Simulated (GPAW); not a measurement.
# BaMn2As2: which magnetic order is lowest, part 2 of 2

Does BaMn2As2 prefer parallel or opposed moments, or none?

GPAW 26.7.0; PBE; plane waves with GPAW's PAW setups, scalar-relativistic.

So far. Step 2 (Run 1 (ferro ++)): After 13 cycles the largest moment stands at 3.55 μB.

**3. Order 2, typed as antiferro +-**

An opposed order shows whether the pairs that it reverses prefer unlike signs.

Contents of order2.py:

```python
import json
import numpy as np
from ase import Atoms
from ase.parallel import paropen, parprint
from gpaw import GPAW

atoms = Atoms(['Ba', 'Mn', 'Mn', 'As', 'As'],
    cell=[[-2.13183975, 2.13183975, 6.69048552],
         [2.13183975, -2.13183975, 6.69048552],
         [2.13183975, 2.13183975, -6.69048552]],
    scaled_positions=[[0.0, 0.0, 0.0],
         [0.75, 0.25, 0.5],
         [0.25, 0.75, 0.5],
         [0.63807672, 0.63807672, 0.0],
         [0.36192328, 0.36192328, 0.0]],
    pbc=True,
    magmoms=[0.0, 3.5, -3.5, 0.0, 0.0])
atoms.calc = GPAW(mode={'name': 'pw', 'ecut': 550},
    xc='PBE',
    kpts={'size': (10, 10, 10), 'gamma': True},
    occupations={'name': 'fermi-dirac', 'width': 0.05},
    convergence={'density': 1e-05, 'energy': 1e-05},
    maxiter=200,
    symmetry={'tolerance': 1e-4},
    txt='order2.txt')
e = atoms.get_potential_energy(force_consistent=True)
res = {'free_energy': e, 'energy_sigma0': atoms.get_potential_energy(), 'fermi_energy': atoms.calc.get_fermi_level()}
res['moments'] = atoms.get_magnetic_moments().tolist()
res['total'] = atoms.get_magnetic_moment()
parprint('site moments (muB):', np.round(res['moments'], 3))
parprint(f"total moment: {res['total']:.3f} muB")
parprint(f'free energy: {e:.6f} eV')
atoms.calc.write('order2.gpw')
with paropen('results.json', 'w') as f:
    json.dump(res, f)
```

Started as:

```
$ OMP_NUM_THREADS=1 mpirun -n 4 gpaw python order2.py > order2.log
```

The program printed:

```text
UserWarning: The angles between your unit-cell vectors are 146.2, 146.2 and 48.5 degrees.  Results may be wrong!  Please Niggli-reduce your unit-cell so that the angles are closer to 90 degrees:

  from ase.build import niggli_reduce
  niggli_reduce(atoms)

UserWarning: The angles between your unit-cell vectors are 146.2, 146.2 and 48.5 degrees.  Results may be wrong!  Please Niggli-reduce your unit-cell so that the angles are closer to 90 degrees:

  from ase.build import niggli_reduce
  niggli_reduce(atoms)

UserWarning: The angles between your unit-cell vectors are 146.2, 146.2 and 48.5 degrees.  Results may be wrong!  Please Niggli-reduce your unit-cell so that the angles are closer to 90 degrees:

  from ase.build import niggli_reduce
  niggli_reduce(atoms)

UserWarning: The angles between your unit-cell vectors are 146.2, 146.2 and 48.5 degrees.  Results may be wrong!  Please Niggli-reduce your unit-cell so that the angles are closer to 90 degrees:

  from ase.build import niggli_reduce
  niggli_reduce(atoms)

site moments (muB): [ 0.     3.649 -3.649  0.     0.   ]
total moment: -0.000 muB
free energy: -33.692986 eV

--- order2.txt ---
Input parameters:
  mode=PW(ecut=550),
  convergence={'density': 1e-05, 'energy': 1e-05},
  kpts=MonkhorstPack(size=(10, 10, 10), gamma=True),
  maxiter=200,
  occupations=Occupations(name='fermi-dirac', width=0.05),
  symmetry=Symmetry(tolerance=0.0001),
  xc=XC(name='PBE')

Diagonalizing LCAO Hamiltonian
Converting LCAO to pw mode

       As

       AsMn
            Mn

       Ba

Atoms  # Å, Bohr magnetons
|   | symbol |         x |        y |        z |    initial magnetic moments |
|---|--------|-----------|----------|----------|-----------------------------|
| 0 |     Ba |  0.000000 | 0.000000 | 0.000000 | ( 0.0000,  0.0000,  0.0000) |
| 1 |     Mn |  0.000000 | 2.131840 | 3.345243 | ( 0.0000,  0.0000,  3.5000) |
| 2 |     Mn |  2.131840 | 0.000000 | 3.345243 | ( 0.0000,  0.0000, -3.5000) |
| 3 |     As | -0.000000 | 0.000000 | 8.538086 | ( 0.0000,  0.0000,  0.0000) |
| 4 |     As | -0.000000 | 0.000000 | 4.842885 | ( 0.0000,  0.0000,  0.0000) |

Unit cell  # Å
| periodic |         x |         y |         z |  lengths |     angles |
|----------|-----------|-----------|-----------|----------|------------|
|      yes | -2.131840 |  2.131840 |  6.690486 | 7.338398 | 146.223639 |
|      yes |  2.131840 | -2.131840 |  6.690486 | 7.338398 | 146.223639 |
|      yes |  2.131840 |  2.131840 | -6.690486 | 7.338398 |  48.514703 |

Number of symmetries: 8

BZ-sampling:
  Number of BZ points: 1000
  Number of IBZ points: 102

  Monkhorst-Pack size: [10, 10, 10]
  Monkhorst-Pack shift: [0.05, 0.05, 0.05]

Plane wave coefficients: 3592
Cutoff: 550.0 eV

Spin-components: 2 (collinear spins)
Bands:           34
Projectors:      28
Spin-degeneracy: 1
Datatype:        complex128

Parallelization:
  kpt:    4
  domain: 1
  band:   1

Density:
  Valence electrons: 50.0
  Components: 2
  Grid points: [40 40 40]
  Charge: 0.0  # |e|

Potential:
  Grid points: [40 40 40]

[... setups left out ...]
Reference energy: -407311.965857  # eV

eigensolver:
  PPCG
  Converge bands: occupied
  niter=2

density mixing:
  MSR1-Mixer
  Pratt-step length: 0.05
  Maximum mixing coefficient: 0.75
  Old densities: 10
  SVD Regularization: 0.005
  Good broyden scale: 1.0
  Trust region scale: 1.0
  Backstep threshold: 4.0
  History deletion threshold: 6.0
  Fourier metric: weight=20.0, sigma=0.015

occupation numbers:
  Fermi-Dirac:
    width: 0.0500  # eV

poisson solver:
  ecut: 4400.0  # eV

xc functional:
  name: PBE with 2 nearest neighbor stencil

convergence criteria:
- Maximum integral of absolute [dens]ity change: 1e-05 electrons / valence electron
- Maximum [total energy] change in last 3 cyles: 1e-05 eV / valence electron
- Maximum integral of absolute [eigenst]ate change: 4e-08 eV^2 / valence electron
maximum number of iterations: 200

SCF iterations
|iter     |      energy | eigst |  dens |  magmom |
|---------|-------------|-------|-------|---------|
|iter:   1|       0s |  -33.983830 | +0.13 |       |  +0.0000|
|iter:   2|      16s |  -33.752519 | -1.44 | -1.17 |  -0.0000|
|iter:   3|      33s |  -33.571374 | -1.62 | -1.22 |  +0.0000|
|iter:   4|      49s |  -33.629401 | -1.88 | -1.35 |  +0.0000|
|iter:   5|      66s |  -33.676669 | -2.72 | -1.63 |  +0.0000|
|iter:   6|      82s |  -33.690871 | -3.00 | -2.00 |  -0.0000|
|iter:   7|      98s |  -33.692473 | -3.96 | -2.49 |  +0.0000|
|iter:   8|     114s |  -33.692497 | -4.98 | -2.85 |  -0.0000|
|iter:   9|     130s |  -33.692514c| -5.35 | -3.36 |  +0.0000|
|iter:  10|     147s |  -33.692515c| -6.73 | -4.00 |  -0.0000|
|iter:  11|     163s |  -33.692515c| -7.43c| -4.46 |  +0.0000|
|iter:  12|     171s |  -33.692515c| -8.25c| -5.14c|  -0.0000|

Converged in 12 steps
Energy contributions relative to reference atoms: (reference = -407311.965857)

Energy contributions:
  Kinetic:          25.957494
  Coulomb:         -22.145511
  Zero:              0.238609
  External:          0.000000
  Xc:              -37.742636
  Entropy:          -0.000942
  Spinorbit:         0.000000
  ----------------------------
  Free energy:     -33.692986
  Extrapolated:    -33.692515

dipole moment: (-27.001639, -27.001639, 3.808626)  # |e|*Ang

Total magnetic moment: (0.000000, 0.000000, -0.000000)

Local magnetic moments
|        x |        y |         z |
|----------|----------|-----------|
| 0.000000 | 0.000000 |  0.000000 |  # Ba   0
| 0.000000 | 0.000000 |  3.649389 |  # Mn   1
| 0.000000 | 0.000000 | -3.649389 |  # Mn   2
| 0.000000 | 0.000000 |  0.000000 |  # As   3
| 0.000000 | 0.000000 |  0.000000 |  # As   4

Fermi level: 6.943
Eigenvalues  # (at kpt = [0.000, 0.000, 0.000])
| band index |      eig [eV] | occ [0-1] |      eig [eV] | occ [0-1] |
|------------|---------------|-----------|---------------|-----------|
|          0 |       -74.330 |     1.000 |       -74.330 |     1.000 |
|        ... |               |           |               |           |
|         17 |         3.547 |     1.000 |         3.547 |     1.000 |
|         18 |         4.152 |     1.000 |         4.152 |     1.000 |
|         19 |         4.509 |     1.000 |         4.509 |     1.000 |
|         20 |         4.702 |     1.000 |         4.702 |     1.000 |
|         21 |         4.702 |     1.000 |         4.702 |     1.000 |
|         22 |         6.568 |     0.999 |         6.568 |     0.999 |
|         23 |         6.568 |     0.999 |         6.568 |     0.999 |
|         24 |         6.828 |     0.909 |         6.828 |     0.909 |
|         25 |         7.373 |     0.000 |         7.373 |     0.000 |
|         26 |         7.467 |     0.000 |         7.467 |     0.000 |
|         27 |         8.196 |     0.000 |         8.196 |     0.000 |
|         28 |         8.383 |     0.000 |         8.383 |     0.000 |
|         29 |         8.977 |     0.000 |         8.977 |     0.000 |
|         30 |         9.213 |     0.000 |         9.213 |     0.000 |
|         31 |         9.213 |     0.000 |         9.213 |     0.000 |
|         32 |        10.529 |     0.000 |        10.529 |     0.000 |
|         33 |        11.047 |     0.000 |        11.047 |     0.000 |

Gap: 0.203 eV
Transition (v -> c):
  (s=0, k=0, n=24, [0.00, 0.00, 0.00]) -> (s=0, k=30, n=25, [0.30, 0.30, -0.30])
Direct/indirect transitions are different
Direct gap: 0.440 eV
Transition at: (s=0, k=30, n=24, [0.30, 0.30, -0.30])
```

Run time: 3.3 min. Hardware: 4 MPI ranks of Arm Neoverse V2, shared host; peak memory 1.8 GiB; 13 min of CPU time.

Spin moment in the augmentation sphere by atom:

```
atom  spin moment in the augmentation sphere (μB)
 Ba1                                         0.00
 Mn2                                         3.65
 Mn3                                        -3.65
 As4                                         0.00
 As5                                         0.00
```

Read from the output:

- magnetization: 0 μB
- final state: antiferromagnetic

It lies 389 meV a seeded atom under the first start, and its largest moment is 3.65 μB against 3.55 μB.

**4. Run 3 (no spin polarisation)**

This run holds no moments, which gives a state to set the others against.

nospin.py is the script of step 3 with these lines changed:

```diff
@@ -15,4 +15,3 @@
          [0.36192328, 0.36192328, 0.0]],
-    pbc=True,
-    magmoms=[0.0, 3.5, -3.5, 0.0, 0.0])
+    pbc=True)
 atoms.calc = GPAW(mode={'name': 'pw', 'ecut': 550},
@@ -24,11 +23,7 @@
     symmetry={'tolerance': 1e-4},
-    txt='order2.txt')
+    txt='nospin.txt')
 e = atoms.get_potential_energy(force_consistent=True)
 res = {'free_energy': e, 'energy_sigma0': atoms.get_potential_energy(), 'fermi_energy': atoms.calc.get_fermi_level()}
-res['moments'] = atoms.get_magnetic_moments().tolist()
-res['total'] = atoms.get_magnetic_moment()
-parprint('site moments (muB):', np.round(res['moments'], 3))
-parprint(f"total moment: {res['total']:.3f} muB")
 parprint(f'free energy: {e:.6f} eV')
-atoms.calc.write('order2.gpw')
+atoms.calc.write('nospin.gpw')
 with paropen('results.json', 'w') as f:
```

Started as:

```
$ OMP_NUM_THREADS=1 mpirun -n 4 gpaw python nospin.py > nospin.log
```

The program printed:

```text
UserWarning: The angles between your unit-cell vectors are 146.2, 146.2 and 48.5 degrees.  Results may be wrong!  Please Niggli-reduce your unit-cell so that the angles are closer to 90 degrees:

  from ase.build import niggli_reduce
  niggli_reduce(atoms)

[...]
|        ... |               |           |
|         15 |         4.073 |     2.000 |
|         16 |         4.128 |     2.000 |
|         17 |         4.128 |     2.000 |
|         18 |         4.556 |     2.000 |
[...]
|         28 |         8.330 |     0.000 |
|         29 |         8.504 |     0.000 |
|         30 |         8.504 |     0.000 |
|        ... |               |           |
|         33 |        10.994 |     0.000 |

No gap
No difference between direct/indirect transitions

[key lines of the parts left out:]
Free energy:     -31.277004
Converged in 12 steps
dipole moment: (-26.999313, -26.999313, 3.813527)  # |e|*Ang
Fermi level: 6.570
```

Elapsed: 1.7 min, on 4 MPI ranks; peak memory 1.4 GiB.

Numbers from this step:

```
final state : non-magnetic (no spin polarisation)
```

It lies 819 meV a seeded atom over the first start.

**5. The states side by side**

These are free energies at a smearing of 0.05 eV, so its entropy term is in the differences. They are divided by the number of seeded atoms, so that cells of unlike size compare.

Orders:

```
               start        final state  typed order kept  energy over the lowest (meV a seeded atom)  largest site moment (μB)  net moment (μB a primitive cell)  mesh matched  CPU time (s)
            ferro ++      ferromagnetic               yes                                       389.1                     3.547                             7.708           yes         950.6
        antiferro +-  antiferromagnetic               yes                                           0                     3.649                                 0           yes         794.5
no spin polarisation       non-magnetic                 -                                        1208                         0                                 0           yes         403.7
```

**6. What came out**

| Property | Result |
| --- | --- |
| lowest state found | antiferromagnetic (typed antiferro +-) |
| largest site moment | 3.65 μB |
| next state | ferromagnetic, 389 meV a seeded atom higher |
| energy gained by spin polarisation | 1208 meV a seeded atom |

In words: The lowest state found is antiferromagnetic, reached from the start antiferro +-, with moments up to 3.65 μB. The next state costs 389 meV a seeded atom. This is the lowest of 3 finished starts, no proof of the ground state. Computed site moments are spin alone, inside the augmentation sphere; measured ones also hold the orbital part and what lies outside the sphere, and fluctuations can lower them.

Calculation against experiment:

```
        quantity  measured            PBE
moment (Mn) (μB)      3.88  3.65 (-5.9 %)
```

Measured values from arxiv:1110.4969 (2011).

How well it matches: The moment is off by -5.9 %. No cell relaxation is part of this session.

[Logs and program files are shortened in this print: banners, set-up blocks, solver, clock and traceback lines can be left out without a mark of their own.]

[Logs are printed without paths, hosts, clocks, repeated set-up lines and the standing remarks that a program may print on its own settings, such as how far it seeks lower states.]

[Hosts, paths, dates, database ids (printed as entryN), source tags and the programs' standing remarks are cut or masked in the printed files.]

[Where a cell is said to come from a database of computed structures, the database is the Materials Project.]
